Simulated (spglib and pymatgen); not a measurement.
Simulated powder pattern, Cu Kα1, λ = 1.54056 Å (kinematic, ideal powder, no thermal factors, no anomalous dispersion; the 14 strongest lines at most, above 1 %, up to 2θ = 90°):

```
2θ (°)  I/Imax (%)
------  ----------
8.09            51
11.52           49
16.37           32
24.37          100
24.48           88
24.65           43
24.66           71
27.20           45
27.24           96
27.26           52
30.50           39
30.64           31
42.39           32
45.05           30
```

Q: Which structure gives this pattern?
(A) In10(Pb2S7)3, C2/m (No. 12), a = 27.9992 Å, b = 3.9140 Å, c = 15.9399 Å, α = γ = 90.00°, β = 95.22°
(B) TePbF6, P2₁/c (No. 14), a = 4.5840 Å, b = 12.7769 Å, c = 8.3900 Å, α = γ = 90.00°, β = 101.45°
(C) TePb2S, R-3m, hexagonal axes (No. 166), a = b = 4.4440 Å, c = 21.7797 Å, α = β = 90.00°, γ = 120.00°
(D) In6Te10Pb, C2 (No. 5), a = 15.5988 Å, b = 15.3010 Å, c = 10.8213 Å, α = γ = 90.00°, β = 90.25°

A: D, In6Te10Pb, C2 (No. 5), a = 15.5988 Å, b = 15.3010 Å, c = 10.8213 Å, α = γ = 90.00°, β = 90.25°

Other candidates: TePb2S, DFT-relaxed, Materials Project mp-1217283; In10(Pb2S7)3, DFT-relaxed, Materials Project mp-1203419; TePbF6, DFT-relaxed, Materials Project mp-29178.

Coordinates from mp-1224649 of the Materials Project (computed, not measured). Analysis: spglib and pymatgen, 0.01 Å.
